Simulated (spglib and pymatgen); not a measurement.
## Sr₂ZnReO₆ in I4/m

```cif
data_O12Re2Sr4Zn2
_chemical_formula_sum 'Sr4 Zn2 Re2 O12'
_space_group_name_H-M_alt 'I4/m'
_space_group_IT_number 87
_space_group_name_Hall '-I 4'
_cell_length_a 5.64448
_cell_length_b 5.64448
_cell_length_c 8.09399
_cell_angle_alpha 90.000
_cell_angle_beta 90.000
_cell_angle_gamma 90.000
loop_
_atom_site_label
_atom_site_type_symbol
_atom_site_symmetry_multiplicity
_atom_site_Wyckoff_symbol
_atom_site_fract_x
_atom_site_fract_y
_atom_site_fract_z
_atom_site_occupancy
Sr1 Sr 4 d 0.00000 0.50000 0.25000 1
Zn1 Zn 2 a 0.00000 0.00000 0.00000 1
Re1 Re 2 b 0.00000 0.00000 0.50000 1
O1 O 4 e 0.00000 0.00000 0.25981 1
O2 O 8 h 0.29774 0.22284 0.00000 1
```

### Question
State what symmetry allows for the dielectric, piezoelectric and elastic tensors.

### Answer
- Point group: 4/m
- Centre of inversion: yes
- Chiral (Sohncke) group: no
- Spontaneous polarisation: forbidden
- Dielectric tensor: 2 independent; non-zero ε11, ε22, ε33
- Piezoelectric tensor: all zero
- Elastic tensor: 7 independent; non-zero C11, C12, C13, C16, C22, C23, C26, C33, C44, C55, C66

(Cartesian frame: a along x, b in the xy plane; Voigt indices.)

Structure: Materials Project mp-548691, relaxed with DFT. Analysis: spglib and pymatgen, 0.01 Å.
